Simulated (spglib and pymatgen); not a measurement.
## HoMn6(Sn2Ge)2: a form to analyse

This cell was written in a non-standard basis with a shifted origin.

```cif
data_Ge2HoMn6Sn4
_chemical_formula_sum 'Ge2 Ho1 Mn6 Sn4'
_space_group_name_H-M_alt 'P 1'
_space_group_IT_number 1
_cell_length_a 8.66927
_cell_length_b 5.34759
_cell_length_c 12.68646
_cell_angle_alpha 129.218
_cell_angle_beta 46.894
_cell_angle_gamma 90.000
loop_
_space_group_symop_operation_xyz
  'x, y, z'
loop_
_atom_site_label
_atom_site_type_symbol
_atom_site_fract_x
_atom_site_fract_y
_atom_site_fract_z
_atom_site_occupancy
Ge1 Ge 0.21186 0.57300 0.71453 1
Ge2 Ge 0.54520 0.57300 0.38120 1
Ho1 Ho 0.87853 0.57300 0.04787 1
Mn1 Mn 0.64569 0.07300 0.04787 1
Mn2 Mn 0.14569 0.57300 0.54787 1
Mn3 Mn 0.11137 0.07300 0.04787 1
Mn4 Mn 0.61137 0.07300 0.54787 1
Mn5 Mn 0.61137 0.57300 0.54787 1
Mn6 Mn 0.14569 0.07300 0.54787 1
Sn1 Sn 0.21237 0.57300 0.04787 1
Sn2 Sn 0.71186 0.57300 0.71453 1
Sn3 Sn 0.04520 0.57300 0.38120 1
Sn4 Sn 0.54469 0.57300 0.04787 1
```

**Question.** Determine the space group and list the independent atoms.

**Answer.** Hexagonal, point group 6/mmm, Pearson symbol hP13; the primitive cell holds 13 atoms. Sites, in one of the equivalent choices of origin:

Space group P6/mmm (No. 191); a = 5.3476 Å, b = 5.3476 Å, c = 8.6693 Å, α = 90.00°, β = 90.00°, γ = 120.00°

```tsv
atom	site	symmetry	x	y	z
Ho	1a	6/mmm	0.0000	0.0000	0.0000
Mn	6i	2mm	0.5000	0.5000	0.2328
Sn	2d	-6m2	0.3333	0.6667	0.5000
Sn	2e	6mm	0.0000	0.0000	0.3338
Ge	2c	-6m2	0.3333	0.6667	0.0000
```

The structure is the DFT-relaxed one (GGA, GGA+U or r2SCAN) of Materials Project entry mp-1212048. Analysis: spglib and pymatgen, 0.01 Å.
